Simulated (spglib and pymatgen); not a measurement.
## Ga structure problem

```yaml
crystal:
  lattice:
    - [4.52164, 2.61057, 5.65185]
    - [-4.52164, 2.61057, 5.65185]
    - [0.00000, -5.22114, 5.65185]
  atoms:
    - { symbol: Ga, position: [0.62419, 0.32202, 0.32202] }
    - { symbol: Ga, position: [0.37581, 0.67798, 0.67798] }
    - { symbol: Ga, position: [0.32202, 0.62419, 0.32202] }
    - { symbol: Ga, position: [0.67798, 0.37581, 0.67798] }
    - { symbol: Ga, position: [0.32202, 0.32202, 0.62419] }
    - { symbol: Ga, position: [0.67798, 0.67798, 0.37581] }
    - { symbol: Ga, position: [0.97871, 0.27865, 0.27865] }
    - { symbol: Ga, position: [0.02129, 0.72135, 0.72135] }
    - { symbol: Ga, position: [0.27865, 0.97871, 0.27865] }
    - { symbol: Ga, position: [0.72135, 0.02129, 0.72135] }
    - { symbol: Ga, position: [0.27865, 0.27865, 0.97871] }
    - { symbol: Ga, position: [0.72135, 0.72135, 0.02129] }
    - { symbol: Ga, position: [0.61328, 0.10006, 0.10006] }
    - { symbol: Ga, position: [0.38672, 0.89994, 0.89994] }
    - { symbol: Ga, position: [0.10006, 0.61328, 0.10006] }
    - { symbol: Ga, position: [0.89994, 0.38672, 0.89994] }
    - { symbol: Ga, position: [0.10006, 0.10006, 0.61328] }
    - { symbol: Ga, position: [0.89994, 0.89994, 0.38672] }
    - { symbol: Ga, position: [0.00000, 0.50000, 0.50000] }
    - { symbol: Ga, position: [0.50000, 0.00000, 0.50000] }
    - { symbol: Ga, position: [0.50000, 0.50000, 0.00000] }
    - { symbol: Ga, position: [0.00000, 0.00000, 0.00000] }
```

Task: Compute the reciprocal basis b1, b2, b3 (a_i·b_j = 2π δ_ij).

Result: rows in 1/Å:
```
 0.6948   0.4011   0.3706
-0.6948   0.4011   0.3706
 0.0000  -0.8023   0.3706
```

Zone volume 0.6197 Å⁻³.

Task: Reduce the Γ-centred 6×6×6 Monkhorst–Pack mesh by symmetry and time reversal: how many points are left?

Result: 32 of 216.

Task: Which high-symmetry points and path would a band plot use?

Result: This is not unique; one that fits is the path of Hinuma et al. (seekpath, lattice type hR1): Γ–T, T–H_2, H_0–L, L–Γ, Γ–S_0, S_2–F, F–Γ.

```csv
point,k1,k2,k3
Γ,0.0000,0.0000,0.0000
T,0.5000,0.5000,0.5000
H_2,0.6911,0.3089,0.5000
H_0,0.5000,-0.3089,0.3089
L,0.5000,0.0000,0.0000
S_0,0.4044,-0.4044,0.0000
S_2,0.5956,0.0000,0.4044
F,0.5000,0.0000,0.5000
```

Structure: Materials Project mp-569007, relaxed with DFT. By spglib and pymatgen, symprec 0.01 Å.
